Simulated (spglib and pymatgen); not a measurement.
## Rb in Fm-3m

Space group Fm-3m (No. 225); a = b = c = 7.280 Å, α = β = γ = 90.00°

| atom | site | symmetry | x | y | z |
|---|---|---|---|---|---|
| Rb | 4a | m-3m | 0.0000 | 0.0000 | 0.0000 |

In the conventional cell, repeated periodically, the Rb atom at (0.0000, 0.0000, 0.0000) of the first cell is removed; no atom relaxes.

Question: Which space group has the crystal after this change?

Answer: Cubic, point group m-3m (order 48, from 48), Pearson symbol cP3. (No energy is implied.) Sites in one of the equivalent settings:

Space group Pm-3m (No. 221); a = 7.2798 Å, b = 7.2798 Å, c = 7.2798 Å, α = 90.00°, β = 90.00°, γ = 90.00°

| atom | site | symmetry | x | y | z |
|---|---|---|---|---|---|
| Rb | 3c | 4/mm.m | 0.0000 | 0.5000 | 0.5000 |

The structure is the DFT-relaxed one (GGA, GGA+U or r2SCAN) of Materials Project entry mp-12628. (spglib and pymatgen; tolerance 0.01 Å.)
